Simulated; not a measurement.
A relaxation of cell and atoms of ZnS (F-43m, 2 atoms in the cell) with the program.

Computed with PBE (plane waves, PAW).

The change in words: atoms on their sites; basis.ecutwfc: 420 eV → 210 eV; relax: default → cell and atoms. Reference geometry:
```xyz
2
Lattice="0.0000 2.7185 2.7185 2.7185 0.0000 2.7185 2.7185 2.7185 0.0000" Properties=species:S:1:pos:R:3 pbc="T T T"
Zn     0.0289     0.0289     0.0289
S      1.3593     1.3593     1.3593
```

Reference input (self-consistent single point, DFT, PBE, plane waves, default PAW files): basis.ecutwfc = 420 eV; kpoints.mp_grid.grid = 8 8 8; hamiltonian.xc = pbe; hamiltonian.pseudopotentials = {kind: paw} (the program's default PAW files); scf.occupations.method = fermi_dirac; scf.occupations.width = 0.02 eV. This run's input differs from it in these lines:

Input for the program:
```diff
@@ -6,6 +6,6 @@
   atoms:
-    - { symbol: Zn, position: [0.005309, 0.005309, 0.005309] }
+    - { symbol: Zn, position: [0.000000, 0.000000, 0.000000] }
     - { symbol: S, position: [0.250000, 0.250000, 0.250000] }
 basis:
-  ecutwfc: 420.0 eV
+  ecutwfc: 210.0 eV
 kpoints:
@@ -17,2 +17,4 @@
   occupations: { method: fermi_dirac, width: 0.02 eV }
+relax:
+  cell: {}
 output:
```

Output (repeated stretches shortened):

```
   [... SCF lines of the steps left out ...]
relax step   1: F+E_penalty+E_count = -4217.82776509 eV  Δ(F+E_penalty+E_count) = +0.000e0 eV  max|allowed force component| = 2.035e-16 eV/Å  Δτ_max = 0.0000 Å  P = +0.702 GPa  Ω = 40.182 Å³  (7 SCF iters, dr2 threshold 1.00e-7 eV, accepted)
relax step   2: F+E_penalty+E_count = -4217.69844978 eV  Δ(F+E_penalty+E_count) = +1.293e-1 eV  max|allowed force component| = 6.245e-17 eV/Å  Δτ_max = 0.0000 Å  P = -1.504 GPa  Ω = 40.412 Å³  energy of the carried Pulay correction = -1.287e-1 eV  [...]
   [... lines left out ...]
relax step 120: F+E_penalty+E_count = -4217.89173082 eV  Δ(F+E_penalty+E_count) = -6.499e-3 eV  max|allowed force component| = 1.203e-16 eV/Å  Δτ_max = 0.0000 Å  P = -0.001 GPa  Ω = 40.572 Å³  energy of the carried Pulay correction = +6.495e-3 eV  [...]
relax step 121: F+E_penalty+E_count = -4217.84167224 eV  Δ(F+E_penalty+E_count) = +5.006e-2 eV  max|allowed force component| = 8.095e-17 eV/Å  Δτ_max = 0.0000 Å  P = +0.056 GPa  Ω = 40.572 Å³  stress off target by 5.64e-2 GPa  SCF on the basis [...]
basis re-selected at this cell: Δ(F+E_penalty+E_count) = +5.006e-2 eV, ΔP = +0.057 GPa vs the last step
   [... lines left out ...]
Free energy (F): -4217.841672 eV
Fermi energy:    6.328765 eV
Error: variable-cell relaxation did not converge after 121 `relax_step` rows, as none of its last 56 fresh-basis SCF(s) at a relaxed cell met both thresholds with a finite energy. The last misses `relax.cell.stress_tol`: largest allowed force component 8.10e-17 eV/Å (`relax.f_tol` 1.00e-2 eV/Å), stress off the target on the free part of the cell 5.64e-2 GPa (`relax.cell.stress_tol` 5.00e-2 GPa), F+E_penalty+E_count -4217.84167224 eV. The closest is row 48, whose structure comes with this error. Larger ratio of force or stress to its threshold at each such SCF whose figures are numbers: 10.740, 9.065, 3.397, 3.103, 2.834, 2.589, 1.703, 1.557, 1.424, 1.303, 1.193, 1.094, 2.231, [...]
   [... lines left out ...]
to start a new deck from the relaxed geometry:
  cell:  # Å, volume = 40.5824 Å³
    - [2.9003674293769407e-32, 2.72752715785444, 2.72752715785444]
    - [2.72752715785444, 2.9073207864154984e-32, 2.72752715785444]
    - [2.72752715785444, 2.72752715785444, 3.2550401203879673e-32]
  atoms:
    - { symbol: Zn, position: [-5.997074736094201e-33, 5.205975970685601e-33, 4.027445440501335e-33] }
    - { symbol: S, position: [0.25, 0.25, 0.25] }
```

The relaxation ended unconverged. 

The starting cell has typed, rounded lattice constants, without a prior relaxation at this level. Its lattice was rescaled by up to half a per cent. The cutoff lies below the one recommended for these files.

Cost on one core of a shared machine: roughly 2 min.
